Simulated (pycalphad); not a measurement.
CALPHAD calculation (pycalphad, COST 507 light-alloy database (1999)), 1 atm. The database dates from 1999; later assessments differ in places, in temperatures and in the compounds included.

How does the equilibrium phase assembly of Sn-47.85Al (at.%) change on cooling from 1600 K to 360 K?


```
T (K)     phases above     phases below
-----  ---------------  ---------------
840.1           LIQUID  FCC_A1 + LIQUID
502.1  FCC_A1 + LIQUID  BCT_A5 + FCC_A1
```
Changes were sought between steps of 40 K, so a narrower field can be missed.

FCC_A1 is fcc; BCT_A5 is bct (Sn).
